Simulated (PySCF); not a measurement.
Gas-phase reaction: Ge2H6 + 4 GeF3 → 3 GeF2 + 3 GeH2F2

Computed with PySCF and rigid-rotor harmonic-oscillator thermochemistry at 1 bar. † marks an energy on the PBE0/def2-TZVP geometry and frequencies; other levels use their own. MP2 freezes the core. 6-31G* has spherical d functions here. Open shells (unrestricted): GeF3 (multiplicity 2); the rest are closed-shell singlets. Ge: all electrons, no relativistic terms. GeF3, GeH2F2: computed as isolated molecules; such fragments, hydroxides, amides, oligomers or adducts are transient or little studied in the gas. MP2 isn't extrapolated to the basis-set limit; its ΔH°(298 K) is -379.9 kJ in def2-SVP and -387.6 kJ in def2-TZVPP. The harmonic model lacks anharmonicity and excited electronic states, which grow with temperature; levels with a mode under 35 cm⁻¹ are left out. Internal rotation in Ge2H6 is treated as a harmonic vibration of one conformer, which makes the entropy rough.

```tsv
level	ΔE electronic, kJ	ΔH°(298 K), kJ	ΔS°(298 K), J/K	ΔG°(800 K), kJ
BLYP/def2-TZVP†	-462	-462	146	-573
HF/6-31G*	-314	-313	152	-429
HF/def2-TZVP†	-315	-315	146	-425
M06-2X/def2-TZVP†	-388	-388	146	-498
MP2/def2-SVP†	-380	-380	146	-490
MP2/def2-TZVPP†	-387	-388	146	-498
PBE0/def2-SVP†	-384	-384	146	-495
```
ΔH° is lowest at BLYP/def2-TZVP† and highest at HF/6-31G*. No reference value is set beside these.
